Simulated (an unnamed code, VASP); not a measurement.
**CdF2 in two plane-wave programs**

Wanted: the spread between two codes on one cell, functional and k mesh.

Calculated with the unnamed code; plane waves, with VASP 6.6.1 beside it; single point at PBEsol.

## 1. Starting point

Symmetry: Fm-3m, No. 225, cubic system. The conventional cell has a = 5.388 Å, b = 5.388 Å, c = 5.388 Å, α = 90.00°, β = 90.00°, γ = 90.00°. Nearest to Cd lie 8 F at 2.33 Å. Nearest to F lie 4 Cd at 2.33 Å. Farther neighbours and most contacts between anions are not listed.

Structure file:

```xyz
3
Lattice="0.0000 2.6940 2.6940 2.6940 0.0000 2.6940 2.6940 2.6940 0.0000" Properties=species:S:1:pos:R:3 pbc="T T T"
Cd    0.0000    0.0000    0.0000
F     4.0410    4.0410    4.0410
F     1.3470    1.3470    1.3470
```

## 2. VASP: single point, PBEsol

A single point gives forces, pressure and levels at one fixed geometry, so differences don't come from the geometry; what else differs is listed under the comparison.

Lines of VASP's logs that name or quote its potential files are left out.

Contents of INCAR:

```
SYSTEM = CdF2
PREC = Accurate
ENCUT = 520
EDIFF = 1E-05
NELM = 100
ISMEAR = 0
SIGMA = 0.05
LREAL = .FALSE.
ALGO = Normal
GGA = PS
NBANDS = 19
LORBIT = 11
LWAVE = .FALSE.
LCHARG = .FALSE.
KPAR = 4
```

Contents of POSCAR:

```
CdF2
1.0
    0.0000000000      2.6940000000      2.6940000000
    2.6940000000      0.0000000000      2.6940000000
    2.6940000000      2.6940000000      0.0000000000
Cd F
1 2
Direct
    0.0000000000      0.0000000000      0.0000000000
    0.7500000000      0.7500000000      0.7500000000
    0.2500000000      0.2500000000      0.2500000000
```

Contents of KPOINTS:

```
Automatic mesh
0
Gamma
8 8 8
0 0 0
```

The projector-augmented-wave data sets are Cd and F (PBE family, release 64).

Command:

```console
$ mpirun -np 4 vasp_std
```

Numbers of over 12 decimals in the logs are rounded to 6 here.

Output:

```text
[banner, memory and clock lines left out]
running    4 mpi-ranks, on    1 nodes
 distrk:  each k-point on    1 cores,    4 groups
 distr:  one band on    1 cores,    1 groups

 POSCAR found type information on POSCAR CdF
 POSCAR found :  2 types and       3 ions
|                                                                             |
|               ----> ADVICE to this user running VASP <----                  |
|                                                                             |
|     You enforced a specific xc type in the INCAR file but a different       |
|     [... a line on the potential file left out ...]
|     I HOPE YOU KNOW WHAT YOU ARE DOING!                                     |
|                                                                             |

 LDA part: xc-table for (Slater+PW92), standard interpolation
 POSCAR, INCAR and KPOINTS ok, starting setup
 FFT: planning ... GRIDC
 FFT: planning ... GRID_SOFT
 FFT: planning ... GRID
 WAVECAR not read
 entering main loop
       N       E                     dE             d eps       ncg     rms          rms(c)
DAV:   1     0.203581405807E+03    0.20358E+03   -0.15600E+04  1142   0.139E+03
DAV:   2    -0.361733342210E+01   -0.20720E+03   -0.19981E+03  1176   0.359E+02
DAV:   3    -0.129766897251E+02   -0.93594E+01   -0.93293E+01  1231   0.837E+01
DAV:   4    -0.130223768329E+02   -0.45687E-01   -0.45683E-01  1180   0.599E+00
DAV:   5    -0.130225293053E+02   -0.15247E-03   -0.15247E-03  1216   0.326E-01    0.948E+00
DAV:   6    -0.115852594901E+02    0.14373E+01   -0.35392E+00  1396   0.371E+01    0.724E+00
DAV:   7    -0.116135140730E+02   -0.28255E-01   -0.74166E-01  1114   0.801E+00    0.426E+00
DAV:   8    -0.116023736679E+02    0.11140E-01   -0.15221E-01  1114   0.369E+00    0.716E-01
DAV:   9    -0.115923984790E+02    0.99752E-02   -0.35418E-02  1345   0.235E+00    0.999E-02
DAV:  10    -0.115929093138E+02   -0.51083E-03   -0.35440E-03  1132   0.604E-01    0.104E-01
DAV:  11    -0.115930094401E+02   -0.10013E-03   -0.12480E-04  1171   0.130E-01    0.469E-02
DAV:  12    -0.115930356099E+02   -0.26170E-04   -0.10034E-04  1114   0.864E-02    0.185E-02
DAV:  13    -0.115930391273E+02   -0.35174E-05   -0.96282E-06   918   0.322E-02
   1 F= -.11593039E+02 E0= -.11593039E+02  d E =-.268469E-15
```

OUTCAR, selected parts (step 2):

```text
ion  position               nearest neighbor table
   1  0.000  0.000  0.000-   2 2.33   2 2.33   2 2.33   2 2.33   3 2.33   3 2.33   3 2.33   3 2.33

  LATTYP: Found a face centered cubic cell.
 ALAT       =     5.3880000000

 Subroutine GETGRP returns: Found 48 space group operations
 (whereof 48 operations were pure point group operations)

The static configuration has the point symmetry O_h .

 Found     29 irreducible k-points:

   k-points           NKPTS =     29   k-points in BZ     NKDIM =     29   number of bands    NBANDS=     19

   dimension x,y,z NGX =    28 NGY =   28 NGZ =   28
   dimension x,y,z NGXF=    56 NGYF=   56 NGZF=   56

   ENCUT  =  520.0 eV  38.22 Ry    6.18 a.u.   7.08  7.08  7.08*2*pi/ulx,y,z

   NELECT =      26.0000    total number of electrons

 k-points in reciprocal lattice and weights: Automatic mesh
   0.00000000  0.00000000  0.00000000       0.002
   0.12500000  0.00000000  0.00000000       0.016
   0.25000000  0.00000000  0.00000000       0.016
   0.37500000  0.00000000  0.00000000       0.016
   0.50000000  0.00000000  0.00000000       0.008
   0.12500000  0.12500000  0.00000000       0.012
   0.25000000  0.12500000  0.00000000       0.047
   0.37500000  0.12500000  0.00000000       0.047
   0.50000000  0.12500000  0.00000000       0.047
[...]
-0.37500000  0.50000000  0.12500000       0.023
  -0.25000000  0.50000000  0.25000000       0.012

 average (electrostatic) potential at core
       1 -38.9168       2 -77.8650       3 -77.8650

 E-fermi :  -1.1800

 k-point     1 :       0.0000    0.0000    0.0000
  band No.  band energies     occupation
    ...
      9      -2.4368      2.00000
     10      -2.4368      2.00000
     11      -1.9340      2.00000
     12      -1.9340      2.00000
     13      -1.9340      2.00000
     14       1.4595      0.00000
     15      11.0566      0.00000
     16      11.0566      0.00000
     17      11.0566      0.00000
     18      15.9413      0.00000
    ...

 k-point     2 :       0.1250    0.0000    0.0000
  band No.  band energies     occupation
    ...
      9      -2.5421      2.00000
     10      -2.5421      2.00000
     11      -2.0479      2.00000
     12      -1.9245      2.00000
     13      -1.9245      2.00000
     14       2.0540      0.00000
     15      10.3424      0.00000
     16      11.2883      0.00000
     17      11.2883      0.00000
     18      16.9579      0.00000
    ...

 k-point     3 :       0.2500    0.0000    0.0000
  band No.  band energies     occupation
    ...
      9      -2.8291      2.00000
     10      -2.8291      2.00000
     11      -2.5825      2.00000
     12      -1.8906      2.00000
     13      -1.8906      2.00000
     14       3.3730      0.00000
     15       9.1742      0.00000
     16      11.8867      0.00000
     17      11.8867      0.00000
     18      17.1775      0.00000
    ...

  Total        0.1338282      0.1338282      0.1338282      0.0000000      0.0000000     -0.0000000
  in kB        5.4832173      5.4832173      5.4832173      0.0000000      0.0000000     -0.0000000
  external PRESSURE =       5.4832173 kB  Pullay stress =       0.0000000 kB

  energy-cutoff  :      520.00
  volume of cell :       39.10
      direct lattice vectors                 reciprocal lattice vectors
     0.000000000  2.694000000  2.694000000    -0.185597624  0.185597624  0.185597624
     2.694000000  0.000000000  2.694000000     0.185597624 -0.185597624  0.185597624
     2.694000000  2.694000000  0.000000000     0.185597624  0.185597624 -0.185597624

 POSITION                                       TOTAL-FORCE (eV/Angst)
 -----------------------------------------------------------------------------------
      0.00000      0.00000      0.00000         0.000000     -0.000000     -0.000000
      4.04100      4.04100      4.04100        -0.000000      0.000000     -0.000000
      1.34700      1.34700      1.34700         0.000000     -0.000000      0.000000
 -----------------------------------------------------------------------------------
    total drift:                                0.000000      0.000000      0.000000

  FREE ENERGIE OF THE ION-ELECTRON SYSTEM (eV)
  ---------------------------------------------------
  free  energy   TOTEN  =       -11.5930391273 eV

  energy  without entropy=      -11.5930391273  energy(sigma->0) =      -11.59303913

 total charge
# of ion       s       p       d       tot
------------------------------------------
    1        0.236   0.201   9.685  10.122
    2        1.737   4.324   0.000   6.061
    3        1.737   4.324   0.000   6.061
--------------------------------------------------
tot          3.711   8.848   9.685  22.244

[... 3 further parts left out ...]
```

The run ends at a pressure of 0.55 GPa.

## 3. The unnamed code: single point, PBEsol

The unnamed code runs on its default PAW (the set named soft_2) files.

The same cell, functional, mesh and smearing now go to the unnamed code, which takes its cutoff from its data sets.

Contents of input.yaml:

```yaml
crystal:
  lattice:
    - [0.0, 2.694, 2.694]
    - [2.694, 0.0, 2.694]
    - [2.694, 2.694, 0.0]
  atoms:
    - { symbol: Cd, position: [0.0, 0.0, 0.0] }
    - { symbol: F, position: [0.75, 0.75, 0.75] }
    - { symbol: F, position: [0.25, 0.25, 0.25] }
hamiltonian:
  xc: pbesol
  pseudopotentials: { kind: paw }
kpoints:
  mp_grid: { grid: [8, 8, 8] }
scf:
  occupations: { method: gaussian, width: 0.05 }
  n_extra_bands: 4
output:
  forces: true
  stress: true
  eigenvalues: true
```

Command:

```console
$ dft run input.yaml --threads 2 --pin off --max-ram 4608MiB --backend cpu --events-out ev --progress --plain --runs-dir out
```

Output:

```text
scf.n_extra_bands = 4 over 17 filled bands (N_el = 34.0): the run solves 21 bands
Engine: dft, aarch64-unknown-linux-gnu
Pseudopotentials: kind: paw
Pseudopotential: Cd, paw, valence charge 20, recommended cutoff 420 eV (normal), Cd.paw
Pseudopotential: F, paw, valence charge 7, recommended cutoff 420 eV (normal), F.paw
Functional definition: PBEsol
  exchange = pbesol_x
  correlation = pbesol_c
Crystal: 3 atoms, lattice volume = 39.104 Å³
Basis set: ecut = 420 eV, 749 PW (Γ), exchange–correlation on 54×54×54 points (8 copies of the dense FFT grid, shifted against one another)
Bands: 21, of which v1, the nominal top of the filled ones, is band 17 counted from 1 (16 counted from 0)
Symmetry: 48 space group operations
Space group: Fm-3m (ITA 225), of the structure as read, at distance tolerance 3.4e-5 Å
k-points: 29 of 512
Non-local potential: Cd, projectors of the file, l = 0: 3, l = 1: 2, l = 2: 2, l = 3: 1
Non-local potential: F, projectors of the file, l = 0: 2, l = 1: 2, l = 2: 1
PAW form: soft (Blöchl's): semilocal exchange-correlation on the pseudo side does not see the compensation charge
PAW frozen core: Cd, regenerated for the run's functional, and the local potential with it (the file was generated under x = pbe(κ = 0.804, μ = 0.219515), c = pbe(β = 0.066725))
PAW frozen core: F, regenerated for the run's functional, and the local potential with it (the file was generated under x = pbe(κ = 0.804, μ = 0.219515), c = pbe(β = 0.066725))
PAW one-centre angular grid: Cd, 590 points (default); XC on 64 Gauss nodes
PAW one-centre angular grid: F, 110 points (default); XC on 64 Gauss nodes
Initial density: superposition of atomic densities (neutral atoms: chi_scale 0, normalization atom), corrected by the library's trained network
Initial wavefunctions: pseudopotential atomic-orbital guess
Functional: x = pbesol(κ = 0.804, μ = 0.123457), c = pbesol(β = 0.046)
SCF iter   1: F=—  HF=-9785.883480 eV  |F-HF|=—  |Δ(HF+E_count)|=         —  Δρ=1.67e-2  dr2=7.02e-2  ethr=1.77e-3  ⟨swp⟩=5.6  Hψ=2440  notcnv=0
preconditioner: auto → none  [insulator: Δε(μ)=2.747 eV  Ē_g=16.300 eV  σ=0.050 eV  W_gap=1.00  n_scr=14 (ndim 8)  ℏωp=30.3 eV  f_vac=0.125  D(μ)=0.00/eV (n_scr^D=0)  ε∞_Penn≈4.5]
SCF iter   2: F=—  HF=-9785.867951 eV  |F-HF|=—  |Δ(HF+E_count)|=   1.55e-2  Δρ=8.21e-3  dr2=1.50e-2  ethr=2.06e-4  ⟨swp⟩=2.0  Hψ=1334  notcnv=0
SCF iter   3: F=—  HF=-9785.863445 eV  |F-HF|=—  |Δ(HF+E_count)|=   4.51e-3  Δρ=8.47e-4  dr2=1.51e-4  ethr=4.42e-5  ⟨swp⟩=2.0  Hψ=1080  notcnv=0
SCF iter   4: F=—  HF=-9785.863460 eV  |F-HF|=—  |Δ(HF+E_count)|=   1.52e-5  Δρ=3.91e-4  dr2=2.14e-5  ethr=4.45e-7  ⟨swp⟩=2.2  Hψ=840  notcnv=0
SCF iter   5: F=—  HF=-9785.863500 eV  |F-HF|=—  |Δ(HF+E_count)|=   3.93e-5  Δρ=1.32e-5  dr2=2.41e-8  ethr=6.29e-8  ⟨swp⟩=2.8  Hψ=1109  notcnv=0
SCF iter   6: F=-9785.863500 eV  HF=-9785.863500 eV  |F-HF|=4.32e-9  |Δ(HF+E_count)|=   7.91e-8  Δρ=2.96e-6  dr2=9.86e-10  ethr=7.08e-11  ⟨swp⟩=2.0  Hψ=2018  notcnv=0
SCF 1 converged in 6 iterations: F = -9785.863500 eV  dr2 = 9.86e-10
  greatest PAW one-centre occupation: 1.000 electrons in one spin orbital (limit 2), on the Cd atom at site 0 (counted from 0), in its partial waves of l = 1
SCF converged after 6 iterations
Free energy (F): -9785.863500 eV
Harris-Foulkes:  -9785.863500 eV  (|F-HF|=4.32e-9)
Internal energy: -9785.863500 eV  (E = F + TS)
E sigma→0 (E₀):  -9785.863500 eV
Fermi energy:    7.780064 eV
--- Per-component energies (eV) ---
  E_band       = -483.991362
  E_kinetic    = 916.741728
  E_local      = -4232.803132  (includes V_loc(G=0)·N_el)
  E_nonlocal   = 187.983079
  E_hartree    = 1871.247959
  E_xc         = -331.078738
  E_vxc        = -421.720967  (∫ρ·V_xc dr)
  E_paw        = -4404.528676  (= ΣΔE_a)
  E_vpaw       = -676.691791  (= ΣTr[D̂ρ^β])
  E_aug_tail   = 0.004067  (compensation charges beyond the density's cutoff)
  E_ewald      = -3793.856633
  E_core_change = 0.426845  (= ΣΔE_core)
  E_smearing   = -0.000000  (= −TS)
  E_closure    = -0.000000  (closes the sum)
  Σ components = -9785.863500   (vs F -9785.863500, Δ=0.00e0)
--- Forces (eV/Å), atoms counted from 1 ---
  atom   1  Cd    -0.00000000     0.00000000    -0.00000000
  atom   2  F      0.00000000     0.00000000     0.00000000
  atom   3  F      0.00000000     0.00000000    -0.00000000
  max |Σ_I F_I| component: 9.25e-18 eV/Å
--- Stress (GPa, compression-positive) ---
       -0.245339      -0.000000       0.000000
        0.000000      -0.245339      -0.000000
        0.000000      -0.000000      -0.245339
  P = ⅓ Tr σ = -0.2453 GPa (-2.453 kbar)
--- Band table (eV; the first three rows and the last of 29) ---
  k-point 0: bands = [... 13 lower, 5.3121, 5.8228, 5.8228, 5.8228, 9.2472, 18.8146, 18.8146, 18.8146]
  k-point 1: bands = [... 13 lower, 5.2085, 5.7068, 5.8308, 5.8308, 9.8379, 18.1011, 19.0473, 19.0473]
  k-point 2: bands = [... 13 lower, 4.9236, 5.1725, 5.8641, 5.8641, 11.1527, 16.9321, 19.6487, 19.6487]
  k-point 28: bands = [... 13 lower, 4.7592, 4.7592, 5.6934, 6.3114, 14.2821, 17.6017, 17.8396, 17.8396]
```

It took 1.4 s on 2 threads of Arm Neoverse N1, shared host; peak memory 0.29 GiB.

The run ends at a pressure of -0.25 GPa.

## 4. Side by side

Known differences besides the potentials themselves: the data sets hold 34 valence electrons in the unnamed code (default PAW (the set named soft_2) files) and 26 in VASP; the cutoff is 420 eV in the unnamed code and 520 eV in VASP; the unnamed code makes its cores anew for this functional, VASP keeps those of its PBE data sets; VASP leaves aspherical gradient terms in its spheres out (LASPH is not set), the unnamed code keeps them. Total energies have different zeros and are not compared.

The two programs side by side:

| quantity | unnamed code | VASP | difference |
| --- | --- | --- | --- |
| pressure (GPa) | -0.25 | 0.55 | -0.79 |
| pressure without the unnamed code's Pulay correction (GPa) | -0.95 | 0.55 | -1.50 |
| gap on the k mesh (eV) | 2.936 | 2.903 | +0.032 |

A gap on the mesh is an upper bound, since the band edges may lie between its points. The unnamed code's pressure holds a Pulay correction of 0.71 GPa; VASP's holds none.

## 5. Outcome

```
difference in gap on the k mesh (single point, PBEsol) : 0.032 eV
difference in pressure (single point, PBEsol)          : -0.79 GPa
```

**Reading.** The difference in pressure is -0.79 GPa (single point, PBEsol), within the 1 GPa picked in this series as the mark of a large difference. How closely two codes agree says nothing of how well the functional describes the real material.

[Lines on the potential files, build, host, timing and source positions are cut from VASP's logs without a mark.]

[Logs are printed without paths, hosts, clocks, repeated set-up lines and the standing remarks that a program may print on its own settings, such as how far it seeks lower states.]

[Hosts, paths, dates, database ids (printed as entryN), source tags and the programs' standing remarks are cut or masked in the printed files.]
